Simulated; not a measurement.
# How the conductance of Cu/C/Cu changes with thickness, part 2 of 6

Wanted: T(E), the conductance and its decay constant for Cu/C/Cu. Both electrodes are Cu fcc(001); the barrier is C diamond(001) (C and C faces). In the first transport cell, after relaxation, the nearest pair of electrode and barrier is Cu–C at 2.35 Å, at a slant, at the lower face and Cu–C at 2.35 Å, at a slant, at the upper one. All share a net of side 2.524 Å, which strains the lower electrode by -1.7 % and the barrier by +0.0 %, against typed lattice constants near PBE's. The first steps treat the bulk electrodes alone.

PBE DFT, plane waves, PAW files (the session's first sound run).

So far: The structure; The strained electrode.

### 3. Relaxing the interfaces

System of this step: Cu/C/Cu. The cell holds 19 atoms: 8 Cu and 11 C. Its edges and angles: a = 2.524 Å, b = 2.524 Å, c = 38.268 Å, α = 90.0°, β = 90.0°, γ = 90.0°. Vacuum lies along c.

Tunnelling depends exponentially on distance, so the interfaces are relaxed first. A short slab in vacuum serves: only the barrier and the layers next to it are taken over, and later cells can add or drop layers in the barrier's middle. The dipole correction removes the field that unlike faces would set up across the vacuum.

input.yaml

```yaml
crystal:
  lattice:
    - [2.524, 0.0, 0.0]
    - [0.0, 2.524, 0.0]
    - [0.0, 0.0, 38.2681981115]
  atoms:
    - { symbol: Cu, position: [0.5, 0.5, 0.2090508672] }
    - { symbol: Cu, position: [0.0, 0.0, 0.2570328425] }
    - { symbol: Cu, position: [0.5, 0.5, 0.3050148179] }
    - { symbol: Cu, position: [0.0, 0.0, 0.3529967933] }
    - { symbol: C, position: [0.5, 0.5, 0.3833768098] }
    - { symbol: C, position: [0.0, 0.5, 0.4067014478] }
    - { symbol: C, position: [0.0, 0.0, 0.4300260859] }
    - { symbol: C, position: [0.5, 0.0, 0.4533507239] }
    - { symbol: C, position: [0.5, 0.5, 0.476675362] }
    - { symbol: C, position: [0.0, 0.5, 0.5] }
    - { symbol: C, position: [0.0, 0.0, 0.523324638] }
    - { symbol: C, position: [0.5, 0.0, 0.5466492761] }
    - { symbol: C, position: [0.5, 0.5, 0.5699739141] }
    - { symbol: C, position: [0.0, 0.5, 0.5932985522] }
    - { symbol: C, position: [0.0, 0.0, 0.6166231902] }
    - { symbol: Cu, position: [0.5, 0.5, 0.6470032067] }
    - { symbol: Cu, position: [0.0, 0.0, 0.6949851821] }
    - { symbol: Cu, position: [0.5, 0.5, 0.7429671575] }
    - { symbol: Cu, position: [0.0, 0.0, 0.7909491328] }
kpoints:
  mp_grid: { grid: [10, 10, 1] }
scf:
  occupations: { method: fermi_dirac, width: 0.1 }
  max_iter: 150
hamiltonian:
  xc: pbe
efield:
  axis: 3
  dipole_correction: true
relax:
  f_tol: 0.04
  max_steps: 60
output:
  forces: true
```

Launch:

```
$ dft run input.yaml --threads 4 --pin off --max-ram 12288MiB --backend cpu --events-out ev --progress --plain --runs-dir out
```

Numbers of over 12 decimals in the logs are rounded to 6 here.

Output:

```text
[...]
Crystal: 19 atoms, lattice volume = 243.790 Å³
Basis set: ecut = 420 eV, 4767 PW (Γ), exchange–correlation on 36×36×512 points (8 copies of the dense FFT grid, shifted against one another)
Bands: 118, of which v1, the nominal top of the filled ones, is band 98 counted from 1 (97 counted from 0)
Symmetry: 4 space group operations
k-points: 36 of 100
[...]
SCF iter   1: F=—  HF=-55753.554543 eV  |F-HF|=—  |Δ(HF+E_count)|=         —  Δρ=1.36e-2  dr2=4.83e0  ethr=1.77e-3  p=0.000 e·Å  D=2.95e-13 V/Å  ΔV_dip=-0.00 eV  dr2_dipole=7.63e-7  V_vac-E_F(+/−)=4.82/4.82 eV  ⟨swp⟩=6.9  Hψ=17284  notcnv=0  defer=206
efield: sawtooth ramp at fractional position 0.9500 (placed from the atoms, in the widest stretch of the axis that holds none; the zero of the levels goes with the place), width 0.1000; the density the first Hamiltonian is built on has a dipole p = 0.000 e·Å; the dipole correction subtracts the counter field D = 2.95e-13 V/Å, which shifts the + side's vacuum level by -0.00 eV against the − side's; the planar-averaged density in the ramp window peaks in size at 6.8e-5 e/Å³
[...]
SCF iter   2: F=—  HF=-55753.444112 eV  |F-HF|=—  |Δ(HF+E_count)|=   1.10e-1  Δρ=5.99e-3  dr2=7.14e-1  ethr=1.77e-3  p=0.000 e·Å  D=5.21e-5 V/Å  ΔV_dip=-0.00 eV  dr2_dipole=2.69e-5  V_vac-E_F(+/−)=4.52/4.53 eV  ⟨swp⟩=2.3  Hψ=5185  notcnv=0  defer=349
[...]
SCF iter   9: F=-55753.438001 eV  HF=-55753.438006 eV  |F-HF|=4.60e-6  |Δ(HF+E_count)|=   1.98e-5  Δρ=6.63e-5  dr2=6.94e-6  ethr=1.05e-8  p=-0.000 e·Å  D=-6.40e-6 V/Å  ΔV_dip=0.00 eV  dr2_dipole=1.81e-7  V_vac-E_F(+/−)=4.64/4.64 eV  ⟨swp⟩=4.4  Hψ=13486  notcnv=0
SCF 1 converged in 9 iterations: F = -55753.438001 eV  dr2 = 6.94e-6
[...]
relax step   1: F+E_penalty+E_count = -55753.43800119 eV  Δ(F+E_penalty+E_count) = +0.000e0 eV  max|allowed force component| = 1.534e0 eV/Å  Δτ_max = 0.0000 Å  (9 SCF iters, dr2 threshold 4.00e-5 eV, accepted)
[...]
SCF iter   1: F=—  HF=-55754.051166 eV  |F-HF|=—  |Δ(HF+E_count)|=         —  Δρ=2.15e-2  dr2=7.66e-1  ethr=3.88e-4  p=-0.000 e·Å  D=-6.40e-6 V/Å  ΔV_dip=0.00 eV  dr2_dipole=4.37e-8  V_vac-E_F(+/−)=4.63/4.63 eV  ⟨swp⟩=1.4  Hψ=17174  notcnv=0  defer=275
efield: sawtooth ramp at fractional position 0.9500 (handed on by an earlier solve), width 0.1000; the density the first Hamiltonian is built on has a dipole p = -0.000 e·Å; the dipole correction subtracts the counter field D = -6.40e-6 V/Å, which shifts the + side's vacuum level by +0.00 eV against the − side's; the planar-averaged density in the ramp window peaks in size at 3.3e-5 e/Å³
[...]
SCF iter   2: F=—  HF=-55753.999815 eV  |F-HF|=—  |Δ(HF+E_count)|=   5.14e-2  Δρ=2.41e-2  dr2=1.08e0  ethr=3.88e-4  p=-0.000 e·Å  D=-5.10e-8 V/Å  ΔV_dip=0.00 eV  dr2_dipole=2.74e-8  V_vac-E_F(+/−)=4.53/4.53 eV  ⟨swp⟩=2.7  Hψ=7975  notcnv=0  defer=282
[...]
SCF iter   9: F=-55753.785377 eV  HF=-55753.785384 eV  |F-HF|=7.48e-6  |Δ(HF+E_count)|=   1.62e-5  Δρ=4.81e-5  dr2=9.67e-6  ethr=5.10e-8  p=0.000 e·Å  D=2.43e-6 V/Å  ΔV_dip=-0.00 eV  dr2_dipole=1.48e-8  V_vac-E_F(+/−)=4.62/4.62 eV  ⟨swp⟩=3.3  Hψ=16064  notcnv=0
SCF 2 converged in 9 iterations: F = -55753.785377 eV  dr2 = 9.67e-6
[...]
relax step   2: F+E_penalty+E_count = -55753.78537692 eV  Δ(F+E_penalty+E_count) = -3.474e-1 eV  max|allowed force component| = 1.336e0 eV/Å  Δτ_max = 0.1536 Å  (9 SCF iters, dr2 threshold 1.00e-4 eV, accepted)
[...]
SCF iter   9: F=-55754.116720 eV  HF=-55754.116731 eV  |F-HF|=1.12e-5  |Δ(HF+E_count)|=   4.57e-5  Δρ=6.83e-5  dr2=1.40e-5  ethr=5.10e-8  p=0.000 e·Å  D=5.46e-6 V/Å  ΔV_dip=-0.00 eV  dr2_dipole=1.11e-7  V_vac-E_F(+/−)=4.60/4.60 eV  ⟨swp⟩=3.9  Hψ=16719  notcnv=0
SCF 3 converged in 9 iterations: F = -55754.116720 eV  dr2 = 1.40e-5
[...]
relax step   3: F+E_penalty+E_count = -55754.11671967 eV  Δ(F+E_penalty+E_count) = -3.313e-1 eV  max|allowed force component| = 4.476e-1 eV/Å  Δτ_max = 0.1906 Å  (9 SCF iters, dr2 threshold 1.00e-4 eV, accepted)
[...]
relax step   4: F+E_penalty+E_count = -55754.15781270 eV  Δ(F+E_penalty+E_count) = -4.109e-2 eV  max|allowed force component| = 6.923e-2 eV/Å  Δτ_max = 0.0945 Å  (7 SCF iters, dr2 threshold 2.25e-5 eV, accepted)
SCF iter   1: F=—  HF=-55754.164587 eV  |F-HF|=—  |Δ(HF+E_count)|=         —  Δρ=2.84e-3  dr2=1.10e-2  ethr=6.41e-5  p=-0.000 e·Å  D=-1.10e-5 V/Å  ΔV_dip=0.00 eV  dr2_dipole=6.89e-9  V_vac-E_F(+/−)=4.60/4.60 eV  ⟨swp⟩=4.2  Hψ=8984  notcnv=0  defer=333
[...]
SCF iter   9: F=-55754.159560 eV  HF=-55754.159560 eV  |F-HF|=4.20e-8  |Δ(HF+E_count)|=   4.44e-8  Δρ=6.82e-6  dr2=9.49e-8  ethr=5.10e-11  p=0.000 e·Å  D=1.89e-8 V/Å  ΔV_dip=-0.00 eV  dr2_dipole=6.85e-9  V_vac-E_F(+/−)=4.59/4.59 eV  ⟨swp⟩=4.0  Hψ=17480  notcnv=0
SCF 5 converged in 9 iterations: F = -55754.159560 eV  dr2 = 9.49e-8
relax step   5: F+E_penalty+E_count = -55754.15955984 eV  Δ(F+E_penalty+E_count) = -1.747e-3 eV  max|allowed force component| = 1.399e-2 eV/Å  Δτ_max = 0.0232 Å  (9 SCF iters, accepted)
SCF converged after 9 iterations
Free energy (F): -55754.159560 eV
[...]
Internal energy: -55754.034104 eV  (E = F + TS)
E sigma→0 (E₀):  -55754.096832 eV
Entropy (-TS):   -0.125456 eV (-6.603 meV/atom)
Fermi energy:    8.472140 eV
Dipole field:    D = 0.000101 V/Å  (p = 0.000136 e·Å, saw-weighted, corrected)
Work function:   Φ+ = 4.5911 eV   Φ− = 4.5949 eV
Levels:          The Fermi level and band energies are counted from a zero that moves with the ramp; work functions are not
[...]
--- Forces (eV/Å), atoms counted from 1 ---
  atom   1  Cu    -0.00000000     0.00000000    -0.00090499
  atom   2  Cu     0.00000000     0.00000000     0.00112179
  atom   3  Cu    -0.00000000     0.00000000    -0.00908903
  atom   4  Cu     0.00000000     0.00000000     0.00492667
  atom   5  C     -0.00000000     0.00000000    -0.01392741
  atom   6  C      0.00000000     0.00000000     0.00096928
  atom   7  C     -0.00000000     0.00000000    -0.00535986
  atom   8  C      0.00000000     0.00000000     0.01399296
  atom   9  C      0.00000000     0.00000000     0.01393217
  atom  10  C      0.00000000     0.00000000     0.00008789
  atom  11  C     -0.00000000     0.00000000    -0.01375236
  atom  12  C     -0.00000000     0.00000000    -0.01384432
  atom  13  C      0.00000000     0.00000000     0.00562766
  atom  14  C     -0.00000000     0.00000000    -0.00064629
  atom  15  C      0.00000000     0.00000000     0.01354906
  atom  16  Cu    -0.00000000     0.00000000    -0.00515133
  atom  17  Cu     0.00000000     0.00000000     0.00907714
  atom  18  Cu    -0.00000000     0.00000000    -0.00112233
  atom  19  Cu     0.00000000     0.00000000     0.00050334
  max |Σ_I F_I| component: 9.96e-6 eV/Å
--- Relaxed structure (5 steps of the walk, 5 accepted, 0 SCFs on fresh bases) ---
  F+E_penalty+E_count = -55754.15955984 eV   max|allowed force component| = 1.399e-2 eV/Å
  atoms:
    - { symbol: Cu, position: [0.5, 0.5, 0.198110] }
    - { symbol: Cu, position: [-2.9722678681013187e-17, 0.0, 0.245261] }
    - { symbol: Cu, position: [0.5, 0.5, 0.293734] }
    - { symbol: Cu, position: [-2.3414087899919358e-17, 0.0, 0.343724] }
    - { symbol: C, position: [0.5, 0.5, 0.383714] }
    - { symbol: C, position: [-1.7313985839053207e-18, 0.5, 0.406016] }
    - { symbol: C, position: [2.1450215595879583e-19, 0.0, 0.430111] }
    - { symbol: C, position: [0.5, 0.0, 0.453274] }
    - { symbol: C, position: [0.5, 0.5, 0.476669] }
    - { symbol: C, position: [0, 0.5, 0.499998] }
    - { symbol: C, position: [0, 0.0, 0.523327] }
    - { symbol: C, position: [0.5, 0.0, 0.546722] }
    - { symbol: C, position: [0.5, 0.5, 0.569886] }
    - { symbol: C, position: [1.7237341478126872e-18, 0.5, 0.593981] }
    - { symbol: C, position: [-8.57134187516575e-19, 0.0, 0.616284] }
    - { symbol: Cu, position: [0.5, 0.5, 0.656277] }
    - { symbol: Cu, position: [2.849058515634739e-17, 0.0, 0.706269] }
    - { symbol: Cu, position: [0.5, 0.5, 0.754745] }
    - { symbol: Cu, position: [2.76464671423863e-17, 0.0, 0.801899] }
```

Elapsed: 1.9 min, on 4 threads of Intel Xeon Platinum 8375C at 2.90GHz (Ice Lake), shared host; peak memory 1.4 GiB; 7.4 min of CPU time.

Relaxation path:

```tsv
step	energy less that of the first step (eV)	largest force component (eV/Å)
1	0.0000	1.5341
2	-0.3474	1.3357
3	-0.6787	0.4476
4	-0.7198	0.0692
5	-0.7216	0.0140
```

Forces are held to the 4 operations that the run works with; a distortion that breaks them can't arise in this run.

The atoms that moved most (Å):

```tsv
atom	dx	dy	dz	length
Cu18	0.000	0.000	0.451	0.451
Cu2	0.000	0.000	-0.450	0.450
Cu17	0.000	0.000	0.432	0.432
Cu3	0.000	0.000	-0.432	0.432
Cu19	0.000	0.000	0.419	0.419
Cu1	0.000	0.000	-0.419	0.419
Cu16	0.000	0.000	0.355	0.355
Cu4	0.000	0.000	-0.355	0.355
```

Final coordinates:

```cif
data_structure
_symmetry_space_group_name_H-M 'P 1'
_symmetry_Int_Tables_number 1
_cell_length_a 2.5240
_cell_length_b 2.5240
_cell_length_c 38.2682
_cell_angle_alpha 90.000
_cell_angle_beta 90.000
_cell_angle_gamma 90.000
_cell_volume 243.79
loop_
_atom_site_label
_atom_site_type_symbol
_atom_site_fract_x
_atom_site_fract_y
_atom_site_fract_z
_atom_site_occupancy
Cu1 Cu 0.50000 0.50000 0.19811 1
Cu2 Cu 0.00000 0.00000 0.24526 1
Cu3 Cu 0.50000 0.50000 0.29373 1
Cu4 Cu 0.00000 0.00000 0.34372 1
C5 C 0.50000 0.50000 0.38371 1
C6 C 0.00000 0.50000 0.40602 1
C7 C 0.00000 0.00000 0.43011 1
C8 C 0.50000 0.00000 0.45327 1
C9 C 0.50000 0.50000 0.47667 1
C10 C 0.00000 0.50000 0.50000 1
C11 C 0.00000 0.00000 0.52333 1
C12 C 0.50000 0.00000 0.54672 1
C13 C 0.50000 0.50000 0.56989 1
C14 C 0.00000 0.50000 0.59398 1
C15 C 0.00000 0.00000 0.61628 1
Cu16 Cu 0.50000 0.50000 0.65628 1
Cu17 Cu 0.00000 0.00000 0.70627 1
Cu18 Cu 0.50000 0.50000 0.75474 1
Cu19 Cu 0.00000 0.00000 0.80190 1
```

Numbers from this step:

| Property | Result |
| --- | --- |
| free energy | -55754.1596 eV |
| Fermi energy | 8.472 eV |
| work function, upper face | 4.591 eV |
| work function, lower face | 4.595 eV |
| dipole moment | 1.36e-4 e·Å |
| dipole field | 1.01e-4 V/Å |

The largest force component on a free atom ends at 0.014 eV/Å. The work functions of the outer faces are 4.59 and 4.59 eV.

[end of part 2 of 6]

[Logs are printed without paths, hosts, clocks, repeated set-up lines and the standing remarks that a program may print on its own settings, such as how far it seeks lower states.]

[Hosts, paths, dates, database ids (printed as entryN), source tags and the programs' standing remarks are cut or masked in the printed files.]
